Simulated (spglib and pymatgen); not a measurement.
# K2LiDyCl6 structure problem

```
CELL_PARAMETERS angstrom
      0.00000     5.18957     5.18957
      5.18957     0.00000     5.18957
      5.18957     5.18957     0.00000
ATOMIC_POSITIONS crystal
  K  0.75000 0.75000 0.75000
  K  0.25000 0.25000 0.25000
  Li 0.50000 0.50000 0.50000
  Dy 0.00000 0.00000 0.00000
  Cl 0.74710 0.25290 0.25290
  Cl 0.25290 0.74710 0.74710
  Cl 0.25290 0.74710 0.25290
  Cl 0.74710 0.25290 0.74710
  Cl 0.25290 0.25290 0.74710
  Cl 0.74710 0.74710 0.25290
```

Problem. Give the reciprocal lattice vectors (with 2π) and the volume of the Brillouin zone.

Solution. rows in 1/Å:
```
-0.6054   0.6054   0.6054
 0.6054  -0.6054   0.6054
 0.6054   0.6054  -0.6054
```

Zone volume 0.8874 Å⁻³.

Problem. How many irreducible k-points remain of a Γ-centred 7×7×7 mesh, with time reversal?

Solution. 20 of 343.

Problem. Which high-symmetry points and path would a band plot use?

Solution. This is not unique; one that fits is the path of Hinuma et al. (seekpath, lattice type cF2): Γ–X, X–U, K–Γ, Γ–L, L–W, W–X.

```
point      k1      k2      k3
-----  ------  ------  ------
Γ      0.0000  0.0000  0.0000
X      0.5000  0.0000  0.5000
U      0.6250  0.2500  0.6250
K      0.3750  0.3750  0.7500
L      0.5000  0.5000  0.5000
W      0.5000  0.2500  0.7500
```

Structure: Materials Project mp-1111259, relaxed with DFT. (spglib and pymatgen; tolerance 0.01 Å.)
